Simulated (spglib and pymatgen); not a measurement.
## K₂CdSnS₄: one structure

This cell was written in a non-standard basis with a shifted origin.

```yaml
crystal:
  lattice:
    - [-1.10739, 15.81638, 4.24137]
    - [5.17879, 2.60566, -5.44398]
    - [-5.90485, 3.78695, -3.74672]
  atoms:
    - { symbol: Cd, position: [0.42729, 0.62201, 0.70928] }
    - { symbol: Cd, position: [0.92729, 0.72601, 0.31328] }
    - { symbol: Cd, position: [0.24829, 0.90041, 0.60988] }
    - { symbol: Cd, position: [0.74829, 0.00441, 0.21388] }
    - { symbol: K, position: [0.70509, 0.53471, 0.99978] }
    - { symbol: K, position: [0.20509, 0.15771, 0.12278] }
    - { symbol: K, position: [0.47049, 0.09171, 0.92338] }
    - { symbol: K, position: [0.96799, 0.95851, 0.80868] }
    - { symbol: K, position: [0.97049, 0.46871, 0.80038] }
    - { symbol: K, position: [0.70759, 0.54051, 0.48708] }
    - { symbol: K, position: [0.20759, 0.66791, 0.11448] }
    - { symbol: K, position: [0.46799, 0.08591, 0.43608] }
    - { symbol: S, position: [0.83779, 0.72491, 0.12328] }
    - { symbol: S, position: [0.64319, 0.05431, 0.55248] }
    - { symbol: S, position: [0.33779, 0.37801, 0.27638] }
    - { symbol: S, position: [0.82699, 0.75001, 0.66078] }
    - { symbol: S, position: [0.84859, 0.25161, 0.13758] }
    - { symbol: S, position: [0.64589, 0.07351, 0.03698] }
    - { symbol: S, position: [0.34859, 0.87641, 0.26238] }
    - { symbol: S, position: [0.83779, 0.24841, 0.64678] }
    - { symbol: S, position: [0.03239, 0.95951, 0.25808] }
    - { symbol: S, position: [0.32699, 0.37481, 0.78558] }
    - { symbol: S, position: [0.33779, 0.90151, 0.79988] }
    - { symbol: S, position: [0.14319, 0.66691, 0.66508] }
    - { symbol: S, position: [0.14589, 0.17971, 0.64318] }
    - { symbol: S, position: [0.02969, 0.44671, 0.27998] }
    - { symbol: S, position: [0.52969, 0.55291, 0.88618] }
    - { symbol: S, position: [0.53239, 0.57211, 0.37068] }
    - { symbol: Sn, position: [0.23769, 0.40581, 0.60728] }
    - { symbol: Sn, position: [0.43789, 0.60881, 0.20408] }
    - { symbol: Sn, position: [0.93789, 0.22061, 0.31588] }
    - { symbol: Sn, position: [0.73769, 0.01761, 0.71908] }
```

Reduce this cell to its standard setting and name the space group.

Monoclinic, point group 2/m, Pearson symbol mS64; the primitive cell holds 32 atoms. Sites, in one of the equivalent choices of origin:

Space group C2/c (No. 15); a = 11.2749 Å, b = 11.2188 Å, c = 15.2162 Å, α = γ = 90.00°, β = 98.52°

| atom | site | symmetry | x | y | z |
|---|---|---|---|---|---|
| K | 8f | 1 | 0.2090 | 0.0637 | 0.6198 |
| K | 8f | 1 | 0.4670 | 0.1885 | 0.1173 |
| Cd | 8f | 1 | 0.1392 | 0.0520 | 0.3395 |
| Sn | 8f | 1 | 0.1015 | 0.3059 | 0.1499 |
| S | 8f | 1 | 0.0474 | 0.1937 | 0.4446 |
| S | 8f | 1 | 0.1866 | 0.4469 | 0.0581 |
| S | 4e | 2 | 0.0000 | 0.0883 | 0.7500 |
| S | 8f | 1 | 0.2508 | 0.1876 | 0.2392 |
| S | 4e | 2 | 0.0000 | 0.4352 | 0.2500 |

The structure is the DFT-relaxed one (GGA, GGA+U or r2SCAN) of Materials Project entry mp-1194826. By spglib and pymatgen, symprec 0.01 Å.
